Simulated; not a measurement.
## Habitual settings against a tight run: B3Ru2 (P1, 10 atoms in the cell)

Self-consistent single point.

```xyz
10
Lattice="2.9100 0.0000 0.0000 -1.4550 2.5201 0.0000 0.0000 0.0000 12.7809" Properties=species:S:1:pos:R:3 pbc="T T T"
B      1.4553     0.8475     3.1991
B      0.0195     1.7034     9.6020
B     -0.0155     1.6715     6.7701
B      1.4635     0.8450     5.9932
B      1.4438     0.8555     0.3710
B     -0.0072     1.6756    12.3984
Ru     0.0377     1.6922     4.6285
Ru     1.4481     0.8397     8.1667
Ru     1.4246     0.8128    11.0025
Ru     0.0052     1.6574     1.7732
```

Computed with PBEsol, PAW files made with PBE (plane waves).

Base settings: basis.ecutwfc = 420 eV; kpoints.mp_grid.grid = 9 9 2; hamiltonian.xc = pbesol; hamiltonian.pseudopotentials = {kind: paw} (the program's default PAW files); scf.occupations.method = methfessel_paxton; scf.occupations.width = 0.1 eV.

Tight run (finer mesh or higher cutoff; not a proven limit): basis.ecutwfc: 420 eV → 590 eV; kpoints.mp_grid.grid: 9 9 2 → 13 13 3; scf.convergence.dr2_threshold: default (1e-07 eV) → 1e-09 eV. It gave Fermi level (on the code's own zero) 18.38 eV; pressure -4.13 GPa; largest force (vector length) 1.148 eV/Å.

Quick runs, as changes from the base:
- A: the base itself
- B: basis.ecutwfc: 420 eV → 295 eV; kpoints.mp_grid.grid: 9 9 2 → 4 4 4; scf.occupations.method: methfessel_paxton → gaussian; scf.occupations.width: 0.1 eV → 0.2 eV
- C: kpoints.mp_grid.grid: 9 9 2 → 4 4 4; scf.convergence.dr2_threshold: default (1e-07 eV) → 0.0001 eV
- D: basis.ecutwfc: 420 eV → 210 eV; kpoints.mp_grid.grid: 9 9 2 → 4 4 4; scf.convergence.dr2_threshold: default (1e-07 eV) → 0.001 eV
- E: basis.ecutwfc: 420 eV → 250 eV; kpoints.mp_grid.grid: 9 9 2 → 3 3 3; scf.occupations.method: methfessel_paxton → fermi_dirac; scf.occupations.width: 0.1 eV → 0.5 eV

Energies are extrapolated to zero smearing width, which holds to low order in the width alone.

The count of work is k-points × plane waves × bands × iterations; it is no time. 

Pressures in the table are the program's without its Pulay estimate, at a fixed set of plane waves; the tight run's value above holds the estimate.

The starting cell comes from a database of computed structures (which also holds hypothetical and non-ambient phases and stackings), without a prior relaxation at this level. Its atoms were displaced at random from the sites of space group no. 194. Spin polarisation is off. In the base run, with a pressure of about -4 GPa the cell is away from its equilibrium volume at this level. In the base run, forces exceed 1 eV/Å.

| run | energy less tight (meV/atom) | pressure less tight (GPa) | largest miss in a force vector (eV/Å) | count of work / tight |
|---|---|---|---|---|
| A | 3.9 | -0.04 | 0.023 | 0.17 |
| B | 136.2 | -13.44 | 0.101 | 0.043 |
| C | 10.5 | -0.05 | 0.059 | 0.059 |
| D | 2022.1 | -148.54 | 0.693 | 0.018 |
| E | 578.7 | -45.34 | 0.209 | 0.015 |

Among the runs at the tight run's level, the energy misses run from 3.9 to 2022.1 meV/atom.

Left out of this page: 1 run of the series outside the window shown, repeating another row's setting, or not comparable.

Keys are those of the program.
